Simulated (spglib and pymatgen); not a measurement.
This cell was written in a non-standard basis with a shifted origin.

```cif
data_Hf8Ni8Sn4
_chemical_formula_sum 'Hf8 Ni8 Sn4'
_space_group_name_H-M_alt 'P 1'
_space_group_IT_number 1
_cell_length_a 9.79954
_cell_length_b 12.08302
_cell_length_c 9.99684
_cell_angle_alpha 145.827
_cell_angle_beta 120.668
_cell_angle_gamma 88.110
loop_
_space_group_symop_operation_xyz
  'x, y, z'
loop_
_atom_site_label
_atom_site_type_symbol
_atom_site_fract_x
_atom_site_fract_y
_atom_site_fract_z
_atom_site_occupancy
Hf1 Hf 0.51729 0.56889 0.56940 1
Hf2 Hf 0.82193 0.87353 0.34550 1
Hf3 Hf 0.46021 0.01181 0.98378 1
Hf4 Hf 0.18365 0.73525 0.06894 1
Hf5 Hf 0.82193 0.37353 0.87404 1
Hf6 Hf 0.82193 0.37353 0.17868 1
Hf7 Hf 0.82193 0.87353 0.70722 1
Hf8 Hf 0.12657 0.17817 0.48332 1
Ni1 Ni 0.82193 0.58913 0.61570 1
Ni2 Ni 0.07445 0.91045 0.68954 1
Ni3 Ni 0.07445 0.34165 0.12074 1
Ni4 Ni 0.56941 0.40541 0.93198 1
Ni5 Ni 0.82193 0.58913 0.86822 1
Ni6 Ni 0.82193 0.15793 0.43702 1
Ni7 Ni 0.82193 0.15793 0.18450 1
Ni8 Ni 0.56941 0.83661 0.36318 1
Sn1 Sn 0.32193 0.12353 0.27636 1
Sn2 Sn 0.32193 0.62353 0.77636 1
Sn3 Sn 0.32193 0.62353 0.27636 1
Sn4 Sn 0.32193 0.12353 0.77636 1
```

Problem. Reduce this cell to its standard setting and name the space group.

Solution. Tetragonal, point group 4/mmm, Pearson symbol tP20; the primitive cell holds 20 atoms. Sites, in one of the equivalent choices of origin:

Space group P4₂/mnm (No. 136); a = b = 7.069 Å, c = 6.787 Å, α = β = γ = 90.00°

```tsv
atom	site	symmetry	x	y	z
Hf	4f	m.2m	0.1809	0.1809	0.0000
Hf	4g	m.2m	0.1523	0.1523	0.5000
Ni	8j	..m	0.3737	0.3737	0.2844
Sn	4d	-4..	0.0000	0.5000	0.2500
```

Coordinates from mp-510041 of the Materials Project (computed, not measured). (spglib and pymatgen; tolerance 0.01 Å.)
